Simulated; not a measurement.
Consider Tl2PbBr5F (vacancy-ordered double perovskite-derived) (I4mm).

```xyz
9
Lattice="-3.7918 3.7918 5.1893 3.7918 -3.7918 5.1893 3.7918 3.7918 -5.1893" Properties=species:S:1:pos:R:3 pbc="T T T"
Tl    3.7918    0.0000    2.5372
Tl    0.0000    3.7918    2.5372
Pb    0.0000    0.0000   -0.0732
Br    1.9293    1.9293   -0.0700
Br    0.0000    0.0000    2.6530
F     0.0000    0.0000    8.1935
Br    1.8625    1.8625    5.1193
Br    1.9293    5.6544   -0.0700
Br    5.6544    1.9293   -0.0700
```

The structure was relaxed with PBE-D3(BJ). The runs that relaxed it are not among those shown. Spin-orbit coupling is left out unless a run names it.

Gaps computed with an electronic-structure code without a self-energy: PBE 0.39 eV and HSE06 1.23 eV.

Q: What gap should G0W0 on PBE give (4×4×4 mesh, 1502 empty bands, screening to 170 eV, PAW set soft_1 files)?

About 1.52 eV: on its mesh the run moves the gap from 0.39 eV by +1.13 eV. A band edge moves to another state on the way. Among the scalar-relativistic levels given, HSE06 is nearest (−0.29 eV). Bands and cutoff are finite, so the gap is not at the basis limit. The miss can reach some tenths of an eV and take either sign; the mesh is an error of its own. The many-body steps are scalar-relativistic: spin-orbit coupling is not in them.

Wall times in the study that this comes from, which may hold more runs than are used here (Tl2PbBr5F, 9 atoms, k-mesh 4×4×4, cutoff 420 eV), all on 1 × NVIDIA H100 80GB HBM3 (shared by up to 6 runs) with 2 threads of AMD EPYC 7R13 (Zen 3), shared host:

| run | level | empty bands | screening cutoff | frequencies | wall time |
| --- | --- | --- | --- | --- | --- |
| SCF and bands | PBE | – | – | – | 15 s |
| G0W0 | PBE | 1502 | 170 eV | contour deformation | 6.8 min |
| SCF and bands | HSE06 | – | – | – | 83 s |

[Paths, hosts, dates, memory and timing lines, banners, echoed tables and standing remarks are left out of the program output.]

[Logs are printed without paths, hosts, clocks, repeated set-up lines and the standing remarks that a program may print on its own settings, such as how far it seeks lower states.]

[Runs of the session that timed out or met a known fault of the program may be left out.]

[Cells called generated may have been cut or substituted from an entry of the Crystallography Open Database or the Materials Project.]

[Hosts, paths, dates, database ids (printed as entryN), source tags and the programs' standing remarks are cut or masked in the printed files.]
